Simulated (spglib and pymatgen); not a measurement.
Film: La(SiRh)2, I4/mmm (No. 139), a = b = 4.1236 Å, c = 10.3461 Å, α = β = γ = 90.00°.

Substrate: GaAs, F-43m (No. 216), a = b = c = 5.7502 Å, α = β = γ = 90.00°; face (110).

Problem. How well do low-index faces of La(SiRh)2 match GaAs (110)? Give a small common cell within about 3 % in length and 1 % in angle.

Solution. This is not unique; one that fits is lattice matching after Zur and McGill, cells up to 250 Å², about 3 % in length and 1 % in angle, strain as put on the film; geometry alone, chemistry at the interface ignored.

| film face | film meshes | substrate meshes | area (Å²) | side 1 (Å) | side 2 (Å) | angle (°) | strain 1 (%) | strain 2 (%) |
|---|---|---|---|---|---|---|---|---|
| (001) | 7 | 5 | 116.9 | 4.07 | 28.75 | 90.0 | -1.4 | -0.4 |
| (100) | 4 | 7 | 163.7 | 4.07 | 40.25 | 90.0 | -1.4 | -2.7 |
| (110) | 4 | 5 | 116.9 | 5.75 | 20.33 | 90.0 | -1.4 | -1.8 |
| (101) | none | – | – | – | – | – | – | – |

GaAs: Structure: Materials Project mp-2534, relaxed with DFT.

The structure is the DFT-relaxed one (GGA, GGA+U or r2SCAN) of Materials Project entry mp-5936. By spglib and pymatgen, symprec 0.01 Å.
